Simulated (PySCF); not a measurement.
Gas-phase reaction: SnH3Cl ⇌ SnHCl + 2 H

Computed with PySCF and rigid-rotor harmonic-oscillator thermochemistry at 1 bar. † marks an energy on the PBE0/def2-TZVP geometry and frequencies. MP2 and CCSD(T) freeze the core. Open shells (unrestricted): H (multiplicity 2); the rest are closed-shell singlets. Sn: scalar-relativistic def2 core potential, no spin-orbit coupling. SnH3Cl, SnHCl: computed as isolated molecules; such fragments, hydroxides, amides, oligomers or adducts are transient or little studied in the gas. MP2 isn't extrapolated to the basis-set limit. CCSD(T) isn't extrapolated to the basis-set limit.

| level | ΔH°(298 K), kJ |
|---|---|
| BLYP/def2-TZVP† | 428 |
| CCSD(T)/def2-TZVPP† | (withheld) |
| MP2/def2-SVP† | 442 |
| PBE0/def2-QZVP† | (withheld) |
| PBE0/def2-SVP† | 449 |
| LDA/def2-TZVP† | (withheld) |

Question: Complete the blanks.

Answer: 
- CCSD(T)/def2-TZVPP†, ΔH°(298 K), kJ: 474
- PBE0/def2-QZVP†, ΔH°(298 K), kJ: 453
- LDA/def2-TZVP†, ΔH°(298 K), kJ: 510
